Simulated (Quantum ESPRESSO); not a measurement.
Habitual settings against a tight run: YCoC₂ (P1, 4 atoms in the cell)

Self-consistent single point.

```
YCoC2
1.0
    3.57476     0.00000     0.00000
    0.00000     2.23885     2.98196
    0.00000    -2.23885     2.98196
Y Co C
1 1 2
Direct
  0.00702   0.00696   0.99094
  0.48155   0.61886   0.62919
  0.52635   0.41247   0.16308
  0.48508   0.18169   0.43677
```

Method: LDA (PZ), GBRV 1.5 ultrasoft (LDA) pseudopotentials (plane waves; Quantum ESPRESSO).

Base settings: ecutwfc = 50 Ry; ecutrho = 400 Ry; occupations = smearing; smearing = marzari-vanderbilt; degauss = 0.0073499 Ry; potentials = {Y: y_lda_v1.4.uspp.F.UPF, Co: co_lda_v1.2.uspp.F.UPF, C: c_lda_v1.2.uspp.F.UPF}; K_POINTS = automatic 8 8 8 0 0 0; conv_thr = 1e-11 Ry; mixing_beta = 0.7.

Tight run (finer mesh or higher cutoff; not a proven limit): ecutwfc: 50 Ry → 70 Ry; ecutrho: 400 Ry → 560 Ry; conv_thr: 1e-11 Ry → 7.3e-11 Ry; K_POINTS: automatic 8 8 8 0 0 0 → automatic 11 11 11 0 0 0. It gave Fermi level (on the code's own zero) 13.72 eV; pressure 13.84 GPa; largest force (vector length) 18.047 eV/Å.

Quick runs, as changes from the base:
- A: ecutwfc: 50 Ry → 25 Ry; ecutrho: 400 Ry → 200 Ry; degauss: 0.0073499 Ry → 0.036749 Ry; conv_thr: 1e-11 Ry → 7.3e-05 Ry
- B: ecutwfc: 50 Ry → 39 Ry; ecutrho: 400 Ry → 312 Ry; degauss: 0.0073499 Ry → 0.036749 Ry; pseudopotentials: {Y: y_lda_v1.4.uspp.F.UPF, Co: co_lda_v1.2.uspp.F.UPF, C: c_lda_v1.2.uspp.F.UPF} → {Y: Y_pbe_v1.uspp.F.UPF, Co: Co_pbe_v1.2.uspp.F.UPF, C: C.pbe-n-kjpaw_psl.1.0.0.UPF}; K_POINTS: automatic 8 8 8 0 0 0 → automatic 3 3 3 0 0 0; input_dft: default → pbesol [PBEsol]
- C: ecutwfc: 50 Ry → 30 Ry; ecutrho: 400 Ry → 240 Ry; conv_thr: 1e-11 Ry → 7.3e-06 Ry; K_POINTS: automatic 8 8 8 0 0 0 → automatic 1 1 1 0 0 0
- D: ecutwfc: 50 Ry → 25 Ry; ecutrho: 400 Ry → 200 Ry; conv_thr: 1e-11 Ry → 7.3e-06 Ry; K_POINTS: automatic 8 8 8 0 0 0 → automatic 2 2 2 0 0 0
- E: ecutwfc: 50 Ry → 35 Ry; ecutrho: 400 Ry → 280 Ry; smearing: marzari-vanderbilt → methfessel-paxton; degauss: 0.0073499 Ry → 0.0147 Ry; conv_thr: 1e-11 Ry → 7.3e-06 Ry

Energies are extrapolated to zero smearing width, which holds to low order in the width alone (under cold and Methfessel-Paxton smearing the free energy itself is taken).

Dashes: energy of B, another energy zero; time of B, C, D, under 30 s.

† marks runs with another functional, U, potentials or spin treatment: their distance from the tight run is not a convergence error alone.

The count of work is k-points × plane waves × bands × iterations; it is no time. Core times come from one kind of shared machine and are given to one figure; runs under 30 s give none.

The starting cell comes from a database of computed structures (which also holds hypothetical and non-ambient phases and stackings), without a prior relaxation at this level. Its atoms were displaced at random from the sites of space group no. 38. Spin polarisation is off. In the base run, with a pressure of about 14 GPa the cell is away from its equilibrium volume at this level. In the base run, forces exceed 1 eV/Å.

```
run  energy less tight (meV/atom)  largest miss in a force vector (eV/Å)  count of work / tight  core time / tight (rough)
---  ----------------------------  -------------------------------------  ---------------------  -------------------------
A                          1101.1                                  0.142                  0.052                       0.06
B†                              –                                  0.367                  0.010                          –
C                           674.1                                  6.645                0.00031                          –
D                          1151.6                                  0.720                 0.0021                          –
E                            21.7                                  0.024                  0.092                        0.1
```

Among the runs at the tight run's level, the energy misses run from 21.7 to 1151.6 meV/atom.
